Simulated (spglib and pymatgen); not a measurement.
## LiGe₃SbTe₅: a form to analyse

```cif
data_Ge9Li3Sb3Te15
_chemical_formula_sum 'Li3 Ge9 Sb3 Te15'
_space_group_name_H-M_alt 'R3m :H'
_space_group_IT_number 160
_space_group_name_Hall 'R 3 -2"'
_cell_length_a 4.28301
_cell_length_b 4.28301
_cell_length_c 53.03384
_cell_angle_alpha 90.000
_cell_angle_beta 90.000
_cell_angle_gamma 120.000
loop_
_atom_site_label
_atom_site_type_symbol
_atom_site_symmetry_multiplicity
_atom_site_Wyckoff_symbol
_atom_site_fract_x
_atom_site_fract_y
_atom_site_fract_z
_atom_site_occupancy
Li1 Li 3 a 0.00000 0.00000 0.10470 1
Ge1 Ge 3 a 0.00000 0.00000 0.29840 1
Ge2 Ge 3 a 0.00000 0.00000 0.89877 1
Ge3 Ge 3 a 0.00000 0.00000 0.49813 1
Sb1 Sb 3 a 0.00000 0.00000 0.70167 1
Te1 Te 3 a 0.00000 0.00000 0.00010 1
Te2 Te 3 a 0.00000 0.00000 0.60283 1
Te3 Te 3 a 0.00000 0.00000 0.20330 1
Te4 Te 3 a 0.00000 0.00000 0.80247 1
Te5 Te 3 a 0.00000 0.00000 0.40313 1
```

Task: List the strongest reflections for neutron radiation (λ = 1.5401 Å).

Result: Simulated powder pattern, neutron, λ = 1.5401 Å (kinematic, ideal powder, no thermal factors, coherent scattering alone; the 30 strongest lines at most, above 1 %, up to 2θ = 90°):

```csv
2θ (°),d (Å),I/Imax (%),hkl
4.99,17.678,42,(0003)
10.00,8.839,4.1,(0006)
20.07,4.419,4.0,(0 0 0 12)
24.02,3.700,3.0,(1 0 -1 1)
24.20,3.673,6.0,(0 1 -1 2)
24.90,3.572,3.4,(1 0 -1 4)
26.73,3.331,4.7,(1 0 -1 7)
27.52,3.237,3.1,(0 1 -1 8)
29.35,3.040,100,(1 0 -1 10)
32.59,2.744,2.9,(1 0 -1 13)
33.78,2.650,2.7,(0 1 -1 14)
41.83,2.157,50,(0 1 -1 20)
42.15,2.142,52,(1 1 -2 0)
42.47,2.126,3.9,(1 1 -2 3)
44.79,2.021,3.4,(1 0 -1 22)
47.10,1.927,4.9,(1 1 -2 12)
49.44,1.841,3.2,(1 0 -1 25)
51.65,1.768,11,(0 0 0 30)
52.19,1.751,36,(0 2 -2 10)
60.10,1.538,2.7,(1 1 -2 24)
60.89,1.520,27,(2 0 -2 20)
66.59,1.403,3.8,(0 1 -1 35)
68.78,1.363,42,(1 1 -2 30)
69.24,1.355,47,(2 1 -3 10)
76.16,1.248,16,(1 0 -1 40)
76.82,1.239,39,(1 2 -3 20)
77.04,1.236,21,(3 0 -3 0)
78.90,1.212,3.0,(2 1 -3 22)
82.03,1.173,2.9,(2 0 -2 35)
82.35,1.170,3.1,(2 1 -3 25)
```

Structure: Materials Project mp-1222357, relaxed with DFT. Analysis: spglib and pymatgen, 0.01 Å.
